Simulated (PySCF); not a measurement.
Gas-phase reaction: 2 GaI + Ga₂H₆ → 4 GaH + 2 HI

Energies from PySCF, thermal terms from the rigid-rotor harmonic-oscillator model, ideal gas at 1 bar. † marks an energy on the PBE0/def2-TZVP geometry and frequencies; other levels use their own. MP2 and CCSD(T) freeze the core. All species are closed-shell singlets. I: scalar-relativistic def2 core potential, no spin-orbit coupling. Ga: all electrons, no relativistic terms. Ga₂H₆, GaH: computed as isolated molecules; such fragments, hydroxides, amides, oligomers or adducts are transient or little studied in the gas. MP2 isn't extrapolated to the basis-set limit; its ΔH°(298 K) is 690.1 kJ in def2-SVP and 715.7 kJ in def2-TZVPP. CCSD(T) isn't extrapolated to the basis-set limit; its ΔH°(298 K) is 633.4 kJ in def2-SVP and 660.0 kJ in def2-TZVPP. The harmonic model lacks anharmonicity and excited electronic states, which grow with temperature; levels with a mode under 35 cm⁻¹ are left out.

```
level                ΔE electronic, kJ  ΔH°(298 K), kJ  ΔS°(298 K), J/K  ΔG°(800 K), kJ
-------------------  -----------------  --------------  ---------------  --------------
CCSD(T)/def2-TZVPP†                694             660              396             343
HF/def2-TZVP†                      614             580              396             263
M06-2X/def2-TZVP†                  706             672              396             355
MP2/def2-SVP†                      724             690              396             373
MP2/def2-TZVPP†                    750             716              396             399
PBE/def2-SVP                       700             667              395             351
PBE/def2-TZVP†                     689             655              396             338
PBE0/def2-SVP†                     719             685              396             368
PBE0/def2-TZVP                     708             674              396             357
LDA/def2-TZVP†                     804             770              396             453
ωB97M-V/def2-TZVP†                 675             641              396             324
```
ΔH° is lowest at HF/def2-TZVP† and highest at LDA/def2-TZVP†. No reference value is set beside these.
